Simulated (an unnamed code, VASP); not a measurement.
**TaInCu (TaInCu in the AlB2 type): VASP beside the unnamed code**

Aim: how closely do two programs agree when they are given the same cell, functional and k mesh? The cell is generated by rule, not measured, and may not be a known phase. The cell is taken from a series of runs on this material, whose earlier steps may have relaxed, scaled, displaced or heated it; both programs get it as it stands.

Main program and level: unnamed code; plane waves, with VASP 6.6.1 beside it; PBEsol.

The structure was built from a prototype and need not be the compound's stable phase.

### 1. Starting point

It takes space group P-6m2 (No. 187, hexagonal). The conventional cell has a = 4.386 Å, b = 4.386 Å, c = 2.986 Å, α = 90.00°, β = 90.00°, γ = 120.00°. Nearest to Ta lie 6 Cu at 2.94 Å and 6 In at 2.94 Å and 2 Ta at 2.99 Å. Nearest to In lie 3 Cu at 2.53 Å and 6 Ta at 2.94 Å. Nearest to Cu lie 3 In at 2.53 Å and 6 Ta at 2.94 Å. Farther neighbours are not listed.

Coordinates:

```
Ta In Cu
1.0
     4.38597    0.00000    0.00000
    -2.19299    3.79836    0.00000
     0.00000    0.00000    2.98634
Ta In Cu
1 1 1
Cartesian
  0.0000 0.0000 0.0000
  0.0000 2.5322 1.4932
  2.1930 1.2661 1.4932
```

### 2. VASP: relaxation of cell and atoms, PBEsol, pair 1

The relaxed volume is the usual yardstick between codes: in a stiff, nearly cubic crystal its relative difference is about their pressure difference at one cell divided by the bulk modulus.

Lines of VASP's logs that name or quote its potential files are left out.

Contents of INCAR:

```
SYSTEM = TaInCu
PREC = Accurate
ENCUT = 600
EDIFF = 1E-07
NELM = 120
ISMEAR = 0
SIGMA = 0.1
LREAL = .FALSE.
ALGO = Normal
GGA = PS
NBANDS = 23
LASPH = .TRUE.
LORBIT = 11
LWAVE = .FALSE.
LCHARG = .FALSE.
ISIF = 3
IBRION = 2
NSW = 80
EDIFFG = -0.005
GGA_COMPAT = .FALSE.
NELMIN = 4
KPAR = 2
```

Contents of POSCAR:

```
TaInCu
1.0
    4.3859660000      0.0000030000      0.0000000000
   -2.1929860000      3.7983570000      0.0000000000
    0.0000000000      0.0000000000      2.9863400000
Ta In Cu
1 1 1
Direct
    0.0000000000      0.0000000000      0.0000000000
    0.3333333333      0.6666666667      0.5000000000
    0.6666666667      0.3333333333      0.5000000000
```

Contents of KPOINTS:

```
Automatic mesh
0
Gamma
9 9 10
0 0 0
```

Potentials, in the order of the species: Ta_pv, In_d and Cu (PBE family, release 64).

Started as:

```
> mpirun -np 2 vasp_std
```

Numbers of over 12 decimals in the logs are rounded to 6 here.

Output:

```text
[banner, memory and clock lines left out]
running    2 mpi-ranks, on    1 nodes
 distrk:  each k-point on    1 cores,    2 groups
 distr:  one band on    1 cores,    1 groups

 POSCAR found type information on POSCAR TaInCu
 POSCAR found :  3 types and       3 ions
|                                                                             |
|               ----> ADVICE to this user running VASP <----                  |
|                                                                             |
|     You enforced a specific xc type in the INCAR file but a different       |
|     [... a line on the potential file left out ...]
|     I HOPE YOU KNOW WHAT YOU ARE DOING!                                     |
|                                                                             |

 LDA part: xc-table for (Slater+PW92), standard interpolation
 POSCAR, INCAR and KPOINTS ok, starting setup
 FFT: planning ... GRIDC
 FFT: planning ... GRID_SOFT
 FFT: planning ... GRID
 WAVECAR not read
 entering main loop
       N       E                     dE             d eps       ncg     rms          rms(c)
DAV:   1     0.306200013241E+03    0.30620E+03   -0.18624E+04  3360   0.240E+03
DAV:   2    -0.453136199121E-01   -0.30625E+03   -0.29892E+03  3396   0.479E+02
DAV:   3    -0.210393424631E+02   -0.20994E+02   -0.20390E+02  4131   0.142E+02
DAV:   4    -0.217334614276E+02   -0.69412E+00   -0.69080E+00  3845   0.255E+01
DAV:   5    -0.217637612987E+02   -0.30300E-01   -0.30295E-01  5175   0.539E+00    0.183E+01
DAV:   6    -0.231619713678E+02   -0.13982E+01   -0.47484E+01  3509   0.163E+02    0.123E+01
DAV:   7    -0.192802767865E+02    0.38817E+01   -0.12479E+01  4368   0.775E+01    0.495E+00
DAV:   8    -0.194354870190E+02   -0.15521E+00   -0.32669E+00  5019   0.377E+01    0.494E+00
DAV:   9    -0.191866223741E+02    0.24886E+00   -0.22028E+00  4678   0.366E+01    0.175E+00
DAV:  10    -0.191386906627E+02    0.47932E-01   -0.27158E-01  4416   0.127E+01    0.655E-01
DAV:  11    -0.191399163980E+02   -0.12257E-02   -0.23565E-02  4237   0.114E+00    0.391E-01
DAV:  12    -0.191396098378E+02    0.30656E-03   -0.22742E-03  4186   0.458E-01    0.229E-01
DAV:  13    -0.191390815479E+02    0.52829E-03   -0.75111E-04  4593   0.657E-01    0.103E-01
DAV:  14    -0.191389905878E+02    0.90960E-04   -0.26983E-04  4523   0.316E-01    0.474E-02
DAV:  15    -0.191389838283E+02    0.67595E-05   -0.23773E-05  5320   0.584E-02    0.256E-02
DAV:  16    -0.191389818438E+02    0.19845E-05   -0.17242E-06  4312   0.266E-02    0.147E-02
DAV:  17    -0.191389795544E+02    0.22895E-05   -0.43417E-06  3687   0.517E-02    0.408E-03
DAV:  18    -0.191389795424E+02    0.11968E-07   -0.92108E-07  3753   0.122E-02
   1 F= -.19138980E+02 E0= -.19134510E+02  d E =-.191390E+02
[...]
2 F= -.19139050E+02 E0= -.19134415E+02  d E =-.706678E-04
[...]
3 F= -.19139183E+02 E0= -.19134623E+02  d E =-.203251E-03
 curvature:  -0.28 expect dE=-0.292E-04 dE for cont linesearch -0.450E-07
 trial: gam= 0.12712 g(F)=  0.949E-44 g(S)=  0.105E-03 ort = 0.109E-04 (trialstep = 0.910E+00)
 search vector abs. value=  0.119E-03
 bond charge predicted
       N       E                     dE             d eps       ncg     rms          rms(c)
DAV:   1    -0.191398261458E+02   -0.64336E-03   -0.17782E-02  4362   0.159E+00    0.171E-01
DAV:   2    -0.191396559764E+02    0.17017E-03   -0.35292E-03  4108   0.149E+00    0.141E-01
DAV:   3    -0.191393122037E+02    0.34377E-03   -0.14673E-03  4563   0.101E+00    0.607E-02
DAV:   4    -0.191392342704E+02    0.77933E-04   -0.19276E-04  4903   0.214E-01    0.212E-02
DAV:   5    -0.191392331167E+02    0.11537E-05   -0.18565E-05  5265   0.739E-02    0.108E-02
DAV:   6    -0.191392330998E+02    0.16985E-07   -0.32591E-06  5259   0.392E-02    0.577E-03
DAV:   7    -0.191392330077E+02    0.92101E-07   -0.62815E-07  2891   0.211E-02
   4 F= -.19139233E+02 E0= -.19134599E+02  d E =-.502140E-04
 trial-energy change:   -0.000050  1 .order   -0.000048   -0.000096    0.000001
 step:   0.8998(harm=  0.8982)  dis= 0.00000  next Energy=   -19.139233 (dE=-0.502E-04)
 reached required accuracy - stopping structural energy minimisation
```

Hardware: 2 MPI ranks of Intel Xeon Platinum 8488C (Sapphire Rapids), shared host.

OUTCAR, selected parts (step 2):

```text
ion  position               nearest neighbor table
   1  0.000  0.000  0.000-   3 2.94   3 2.94   2 2.94   2 2.94   2 2.94   3 2.94   2 2.94   3 2.94
                             3 2.94   3 2.94   2 2.94   2 2.94
   2  0.333  0.667  0.500-   3 2.53   3 2.53   3 2.53   1 2.94   1 2.94   1 2.94   1 2.94   1 2.94
                             1 2.94
   3  0.667  0.333  0.500-   2 2.53   2 2.53   2 2.53   1 2.94   1 2.94   1 2.94   1 2.94   1 2.94
                             1 2.94

  LATTYP: Found a hexagonal cell.
 ALAT       =     4.3859660000
 C/A-ratio  =     0.6808853511

 Subroutine GETGRP returns: Found 12 space group operations
 (whereof 12 operations were pure point group operations)

The static configuration has the point symmetry D_3h.

 Found     72 irreducible k-points:

   k-points           NKPTS =     72   k-points in BZ     NKDIM =     72   number of bands    NBANDS=     23

   dimension x,y,z NGX =    36 NGY =   36 NGZ =   24
   dimension x,y,z NGXF=    72 NGYF=   72 NGZF=   48

   ENCUT  =  600.0 eV  44.10 Ry    6.64 a.u.   8.76  8.76  5.96*2*pi/ulx,y,z

   NELECT =      35.0000    total number of electrons

 k-points in reciprocal lattice and weights: Automatic mesh
   0.00000000  0.00000000  0.00000000       0.001
   0.11111111 -0.00000000  0.00000000       0.007
   0.22222222  0.00000000  0.00000000       0.007
   0.33333333 -0.00000000  0.00000000       0.007
   0.44444444  0.00000000  0.00000000       0.007
   0.11111111  0.11111111  0.00000000       0.007
   0.22222222  0.11111111  0.00000000       0.015
   0.33333333  0.11111111  0.00000000       0.015
   0.44444444  0.11111111  0.00000000       0.007
[...]
0.33333333  0.22222222  0.50000000       0.015
   0.33333333  0.33333333  0.50000000       0.002

 average (electrostatic) potential at core
       1 -34.7552       2 -92.6225       3 -63.2222

 E-fermi :   8.2636

 k-point     1 :       0.0000    0.0000    0.0000
  band No.  band energies     occupation
    ...
     13       5.2440      2.00000
     14       5.2440      2.00000
     15       5.9150      2.00000
     16       5.9150      2.00000
     17       6.4122      2.00000
     18      10.4128      0.00000
     19      10.7791      0.00000
     20      10.7791      0.00000
     21      11.9039      0.00000
     22      11.9039      0.00000
    ...

 k-point     2 :       0.1111   -0.0000    0.0000
  band No.  band energies     occupation
    ...
     13       5.2425      2.00000
     14       5.2452      2.00000
     15       5.7193      2.00000
     16       5.9497      2.00000
     17       6.4539      2.00000
     18      10.6450      0.00000
     19      10.7854      0.00000
     20      10.8898      0.00000
     21      11.0536      0.00000
     22      11.4145      0.00000
    ...

 k-point     3 :       0.2222    0.0000    0.0000
  band No.  band energies     occupation
    ...
     13       5.2388      2.00000
     14       5.2443      2.00000
     15       5.3584      2.00000
     16       6.0754      2.00000
     17       6.5062      2.00000
     18       9.6913      0.00000
     19      10.3802      0.00000
     20      10.4355      0.00000
     21      10.8014      0.00000
     22      12.1117      0.00000
    ...

  Total        0.0099232      0.0099232      0.0060359     -0.0000000     -0.0000000      0.0000000
  in kB        0.3189156      0.3189157      0.1939840     -0.0000000     -0.0000000      0.0000000
  external PRESSURE =       0.2772718 kB  Pullay stress =       0.0000000 kB

  energy-cutoff  :      600.00
  volume of cell :       49.85
      direct lattice vectors                 reciprocal lattice vectors
     4.393148288  0.000003004 -0.000000000     0.227627100  0.131420781  0.000000000
    -2.196577149  3.804577044 -0.000000000    -0.000000180  0.262841202  0.000000000
     0.000000000 -0.000000000  2.982669515     0.000000000  0.000000000  0.335270131

 POSITION                                       TOTAL-FORCE (eV/Angst)
 -----------------------------------------------------------------------------------
      0.00000     -0.00000      2.98267        -0.000000      0.000000     -0.000000
     -0.00000      2.53639      1.49133         0.000000     -0.000000      0.000000
      2.19657      1.26819      1.49133        -0.000000     -0.000000     -0.000000
 -----------------------------------------------------------------------------------
    total drift:                               -0.000005     -0.000003     -0.000000

  FREE ENERGIE OF THE ION-ELECTRON SYSTEM (eV)
  ---------------------------------------------------
  free  energy   TOTEN  =       -19.1392330077 eV

  energy  without entropy=      -19.1299643441  energy(sigma->0) =      -19.13459868

 reached required accuracy - stopping structural energy minimisation

 total charge
# of ion       s       p       d       tot
------------------------------------------
    1        0.296   6.131   2.279   8.706
    2        0.875   1.022   9.893  11.790
    3        0.448   0.439   9.137  10.025
--------------------------------------------------
tot          1.619   7.593  21.309  30.521

[... 3 further parts left out ...]
```

CONTCAR:

```
TaInCu
   1.00000000000000
     4.3931482876022345    0.0000030041524862   -0.0000000000000000
    -2.1965771493721529    3.8045770440186208   -0.0000000000000000
     0.0000000000000000   -0.0000000000000000    2.9826695147366609
  Ta              In              Cu
     1     1     1
Direct
     0.0000000000000000    0.0000000000000000    1.0000000000000000
     0.3333333332999970    0.6666666667000030    0.5000000000000000
     0.6666666667000030    0.3333333332999970    0.5000000000000000
```

This run has no spin polarisation. Its electron count is odd, so without a moment it is a metal by construction. The run keeps the 12 symmetry operations of its start, so it cannot find a distortion of lower symmetry.

### 3. The unnamed code: relaxation of cell and atoms, PBEsol, pair 1

The unnamed code runs on its PAW soft_1 files.

The same cell, functional, mesh and smearing now go to the unnamed code, which takes its cutoff from its data sets.

Contents of input.yaml:

```yaml
crystal:
  lattice:
    - [4.3859663357, 3.2063e-06, 0.0]
    - [-2.1929859446, 3.7983566638, 0.0]
    - [0.0, 0.0, 2.9863404651]
  atoms:
    - { symbol: Ta, position: [0.0, 0.0, 0.0] }
    - { symbol: In, position: [0.3333333333, 0.6666666667, 0.5] }
    - { symbol: Cu, position: [0.6666666667, 0.3333333333, 0.5] }
kpoints:
  mp_grid: { grid: [9, 9, 10] }
hamiltonian:
  xc: pbesol
  pseudopotentials: { kind: paw, paw: { folder: soft_1 }, xc_functional: pbe }
scf:
  occupations: { method: gaussian, width: 0.1 }
output:
  forces: true
  stress: true
  eigenvalues: true
relax:
  adjacent_minimum: "off"
  f_tol: 0.005
  max_steps: 80
  cell: { stress_tol: 0.05 }
```

Started as:

```
> dft run input.yaml --threads 4 --pin off --max-ram 12288MiB --backend cpu --events-out ev --progress --plain --runs-dir out
```

Output:

```text
Engine: dft, x86_64-unknown-linux-gnu
Pseudopotentials: kind: paw
Pseudopotential: Ta, paw, valence charge 13, recommended cutoff 420 eV (normal), soft_1/Ta.paw
Pseudopotential: In, paw, valence charge 13, recommended cutoff 420 eV (normal), soft_1/In.paw
Pseudopotential: Cu, paw, valence charge 19, recommended cutoff 420 eV (normal), soft_1/Cu.paw
Functional definition: PBEsol
  exchange = pbesol_x
  correlation = pbesol_c
Crystal: 3 atoms, lattice volume = 49.751 Å³
Basis set: ecut = 420 eV, 963 PW (Γ), exchange–correlation on 60×60×40 points (8 copies of the dense FFT grid, shifted against one another)
Bands: 27, of which v1, the nominal top of the filled ones, is band 23 counted from 1 (22 counted from 0)
Symmetry: 12 space group operations
Space group: P-6m2 (ITA 187), of the structure as read, at distance tolerance 3.7e-5 Å
k-points: 72 of 810 (time reversal used)
Non-local potential: Ta, projectors of the file, l = 0: 3, l = 1: 2, l = 2: 2, l = 3: 1
Non-local potential: In, projectors of the file, l = 0: 2, l = 1: 2, l = 2: 2, l = 3: 1
Non-local potential: Cu, projectors of the file, l = 0: 3, l = 1: 2, l = 2: 3, l = 3: 1
PAW form: soft (Blöchl's): semilocal exchange-correlation on the pseudo side does not see the compensation charge
PAW frozen core: Ta, regenerated for the run's functional, and the local potential with it (the file was generated under x = pbe(κ = 0.804, μ = 0.219515), c = pbe(β = 0.066725))
PAW frozen core: In, regenerated for the run's functional, and the local potential with it (the file was generated under x = pbe(κ = 0.804, μ = 0.219515), c = pbe(β = 0.066725))
PAW frozen core: Cu, regenerated for the run's functional, and the local potential with it (the file was generated under x = pbe(κ = 0.804, μ = 0.219515), c = pbe(β = 0.066725))
PAW one-centre angular grid: Ta, 590 points (default); XC on 64 Gauss nodes
PAW one-centre angular grid: In, 590 points (default); XC on 64 Gauss nodes
PAW one-centre angular grid: Cu, 590 points (default); XC on 64 Gauss nodes
Initial density: superposition of atomic densities (chi_scale 0.1, normalization cell, long waves kept (reshape's long-wave potential 0.00 eV rms))
Initial wavefunctions: pseudopotential atomic-orbital guess
Functional: x = pbesol(κ = 0.804, μ = 0.123457), c = pbesol(β = 0.046)
SCF iter   1: F=—  HF=-21929.399008 eV  |F-HF|=—  |Δ(HF+E_count)|=         —  Δρ=6.52e-1  dr2=1.83e2  ethr=3.10e-3  ⟨swp⟩=4.7  Hψ=6841  notcnv=0
preconditioner: auto → Kerker (q_TF=auto, 2.683 Å⁻¹)  [metal: Δε(μ)=0.027 eV  Ē_g=9.028 eV  σ=0.100 eV  W_gap=0.15  n_scr=20 (ndim 8)  ℏωp=28.4 eV  f_vac=0.000  D(μ)=5.93/eV (n_scr^D=82)]
SCF iter   2: F=—  HF=-21923.574381 eV  |F-HF|=—  |Δ(HF+E_count)|=    5.82e0  Δρ=2.95e-1  dr2=4.17e1  ethr=3.10e-3  ⟨swp⟩=2.2  Hψ=4477  notcnv=0  defer=6
SCF iter   3: F=—  HF=-21921.647640 eV  |F-HF|=—  |Δ(HF+E_count)|=    1.93e0  Δρ=1.10e-1  dr2=6.76e0  ethr=3.10e-3  ⟨swp⟩=2.0  Hψ=3302  notcnv=0  defer=12
SCF iter   4: F=—  HF=-21921.214968 eV  |F-HF|=—  |Δ(HF+E_count)|=   4.33e-1  Δρ=5.96e-2  dr2=2.12e0  ethr=3.10e-3  ⟨swp⟩=2.0  Hψ=2554  notcnv=0  defer=11
SCF iter   5: F=—  HF=-21921.038990 eV  |F-HF|=—  |Δ(HF+E_count)|=   1.76e-1  Δρ=2.81e-2  dr2=4.99e-1  ethr=3.10e-3  ⟨swp⟩=1.8  Hψ=2374  notcnv=0  defer=11
SCF iter   6: F=—  HF=-21920.966619 eV  |F-HF|=—  |Δ(HF+E_count)|=   7.24e-2  Δρ=9.06e-3  dr2=4.41e-2  ethr=1.11e-3  ⟨swp⟩=2.1  Hψ=2533  notcnv=0  defer=12
SCF iter   7: F=—  HF=-21920.962170 eV  |F-HF|=—  |Δ(HF+E_count)|=   4.45e-3  Δρ=3.05e-3  dr2=6.20e-3  ethr=9.80e-5  ⟨swp⟩=1.4  Hψ=2353  notcnv=0  defer=12
SCF iter   8: F=—  HF=-21920.961595 eV  |F-HF|=—  |Δ(HF+E_count)|=   5.75e-4  Δρ=6.25e-4  dr2=1.44e-4  ethr=1.38e-5  ⟨swp⟩=2.0  Hψ=2517  notcnv=0  defer=12
SCF iter   9: F=—  HF=-21920.961609 eV  |F-HF|=—  |Δ(HF+E_count)|=   1.37e-5  Δρ=4.13e-4  dr2=7.60e-5  ethr=3.21e-7  ⟨swp⟩=2.1  Hψ=2634  notcnv=0  defer=12
SCF iter  10: F=—  HF=-21920.961595 eV  |F-HF|=—  |Δ(HF+E_count)|=   1.40e-5  Δρ=1.14e-4  dr2=5.67e-6  ethr=1.69e-7  ⟨swp⟩=1.9  Hψ=2097  notcnv=0  defer=12
SCF iter  11: F=-21920.961594 eV  HF=-21920.961594 eV  |F-HF|=5.19e-8  |Δ(HF+E_count)|=   6.36e-7  Δρ=9.75e-6  dr2=6.39e-8  ethr=2.22e-10  ⟨swp⟩=4.8  Hψ=8017  notcnv=0
SCF 1 converged in 11 iterations: F = -21920.961594 eV  dr2 = 6.39e-8
  greatest PAW one-centre occupation: 1.000 electrons in one spin orbital (limit 2), on the Cu atom at site 2 (counted from 0), in its partial waves of l = 0
relax step   1: F+E_penalty+E_count = -21920.96159393 eV  Δ(F+E_penalty+E_count) = +0.000e0 eV  max|allowed force component| = 1.234e-16 eV/Å  Δτ_max = 0.0000 Å  P = +0.017 GPa  Ω = 49.751 Å³  (11 SCF iters, dr2 threshold 1.00e-7 eV, accepted)
[...]
relax step   3: F+E_penalty+E_count = -21920.96164744 eV  Δ(F+E_penalty+E_count) = -2.577e-5 eV  max|allowed force component| = 2.174e-16 eV/Å  Δτ_max = 0.0000 Å  P = -0.075 GPa  Ω = 49.780 Å³  energy of the carried Pulay correction = -1.010e-5 eV  (6 SCF iters, dr2 threshold 2.39e-7 eV, accepted)
[...]
relax step   4: F+E_penalty+E_count = -21920.96166087 eV  Δ(F+E_penalty+E_count) = -1.343e-5 eV  max|allowed force component| = 3.084e-17 eV/Å  Δτ_max = 0.0000 Å  P = -0.001 GPa  Ω = 49.756 Å³  energy of the carried Pulay correction = -3.247e-6 eV  (6 SCF iters, dr2 threshold 1.95e-8 eV, accepted)
[...]
relax step   5: F+E_penalty+E_count = -21920.96166059 eV  Δ(F+E_penalty+E_count) = +2.746e-7 eV  max|allowed force component| = 8.635e-17 eV/Å  Δτ_max = 0.0000 Å  P = -0.001 GPa  Ω = 49.756 Å³  stress off target by 2.24e-3 GPa  SCF on the basis re-selected at this cell (its energy is not comparable with the rows above)  (8 SCF iters)
basis re-selected at this cell: Δ(F+E_penalty+E_count) = +2.746e-7 eV, ΔP = +0.000 GPa vs the last step (what re-selecting the basis moved, of the pressure what is left beyond the Pulay correction that the steps carried, after the strain that the cell walked since its last selection, with what the two solves' SCF thresholds leave and, on support functions, any second-order correction that the steps lacked; it is no m [...]
SCF converged after 8 iterations
Free energy (F): -21920.961661 eV
Harris-Foulkes:  -21920.961661 eV  (|F-HF|=3.64e-12)
Internal energy: -21920.952549 eV  (E = F + TS)
E sigma→0 (E₀):  -21920.957105 eV
Entropy (-TS):   -0.009112 eV (-3.037 meV/atom)
Fermi energy:    16.549016 eV
--- Per-component energies (eV) ---
  E_band       = -458.904721
  E_kinetic    = 876.872648
  E_local      = -6607.779008  (includes V_loc(G=0)·N_el)
  E_nonlocal   = 1207.081189
  E_hartree    = 2798.640728
  E_xc         = -530.727464
  E_vxc        = -414.241591  (∫ρ·V_xc dr)
  E_paw        = -14095.601373  (= ΣΔE_a)
  E_vpaw       = -1118.120639  (= ΣTr[D̂ρ^β])
  E_aug_tail   = 0.001226  (compensation charges beyond the density's cutoff)
  E_ewald      = -5570.096312
  E_core_change = 0.655819  (= ΣΔE_core)
  E_smearing   = -0.009112  (= −TS)
  E_closure    = -0.000000  (closes the sum)
  Σ components = -21920.961661   (vs F -21920.961661, Δ=0.00e0)
--- Forces (eV/Å), atoms counted from 1 ---
  atom   1  Ta    -0.00000000     0.00000000    -0.00000000
  atom   2  In    -0.00000000     0.00000000    -0.00000000
  atom   3  Cu     0.00000000     0.00000000     0.00000000
  max |Σ_I F_I| component: 5.55e-17 eV/Å
--- Stress (GPa, compression-positive) ---
       -0.002239      -0.000000       0.000000
       -0.000000      -0.002239       0.000000
        0.000000       0.000000       0.000761
  P = ⅓ Tr σ = -0.0012 GPa (-0.012 kbar)
--- Band table (eV; the first three rows and the last of 72) ---
  k-point 0: bands = [... 19 lower, 14.1933, 14.1933, 14.6947, 18.6777, 19.0638, 19.0638, 20.1942, 20.1942]
  k-point 1: bands = [... 19 lower, 14.4408, 14.4408, 14.9706, 18.2442, 18.2442, 18.7698, 21.1238, 21.1238]
  k-point 2: bands = [... 19 lower, 15.0266, 15.0266, 15.6047, 17.2435, 17.2435, 19.0479, 19.8672, 22.4617]
  k-point 71: bands = [... 19 lower, 14.2553, 14.4622, 15.2276, 15.6541, 17.6119, 19.2756, 19.4210, 20.1231]
--- Relaxed structure (4 steps of the walk, 4 accepted, 1 SCFs on fresh bases) ---
  F+E_penalty+E_count = -21920.96166059 eV   max|allowed force component| = 8.635e-17 eV/Å   (the final SCF, on the basis selected at the relaxed cell)
  cell:  # Å, volume = 49.7563 Å³
    - [4.389055, 3.208565187686874e-6, 0]
    - [-2.194530, 3.801031, 0]
    - [0, 0, 2.982464]
  atoms:
    - { symbol: Ta, position: [0, 0, 0] }
    - { symbol: In, position: [0.333333, 0.666667, 0.500000] }
    - { symbol: Cu, position: [0.666667, 0.333333, 0.500000] }
```

The job ended after 12 s (4 threads of Intel Xeon Platinum 8559C (Emerald Rapids), shared host; peak memory 0.52 GiB).

The column dr2 measures how far the density is from self-consistency, as an energy; F and HF (Harris–Foulkes) agree once it is small.

[end of part 1 of 2]

[Lines on the potential files, build, host, timing and source positions are cut from VASP's logs without a mark.]

[Logs are printed without paths, hosts, clocks, repeated set-up lines and the standing remarks that a program may print on its own settings, such as how far it seeks lower states.]

[Hosts, paths, dates, database ids (printed as entryN), source tags and the programs' standing remarks are cut or masked in the printed files.]

[VASP runs that did not converge can be left out without a line of their own.]
